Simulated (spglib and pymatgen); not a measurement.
```
CELL_PARAMETERS angstrom
      5.22539     0.00000     0.00000
      0.00000     3.43333     0.00000
     -0.03656     0.00000     5.88019
ATOMIC_POSITIONS crystal
  Fe 0.99762 0.50000 0.79991
  Fe 0.50017 0.00000 0.29047
  Fe 0.99986 0.00000 0.20283
  Ni 0.49993 0.50000 0.70101
  As 0.70823 0.50000 0.09112
  As 0.19513 0.50000 0.41390
  As 0.29130 0.00000 0.92111
  As 0.80775 0.00000 0.57966
```

Question: Write the same structure as an XYZ file.

Answer: 
```xyz
8
Lattice="5.2254 0.0000 0.0000 0.0000 3.4333 0.0000 -0.0366 0.0000 5.8802" Properties=species:S:1:pos:R:3 pbc="T T T"
Fe     5.1837     1.7167     4.7036
Fe     2.6030     0.0000     1.7080
Fe     5.2172     0.0000     1.1927
Ni     2.5867     1.7167     4.1221
As     3.6974     1.7167     0.5358
As     1.0045     1.7167     2.4338
As     1.4885     0.0000     5.4163
As     4.1996     0.0000     3.4085
```

Structure: Materials Project mp-1224770, relaxed with DFT. Worked out with spglib and pymatgen to 0.01 Å.
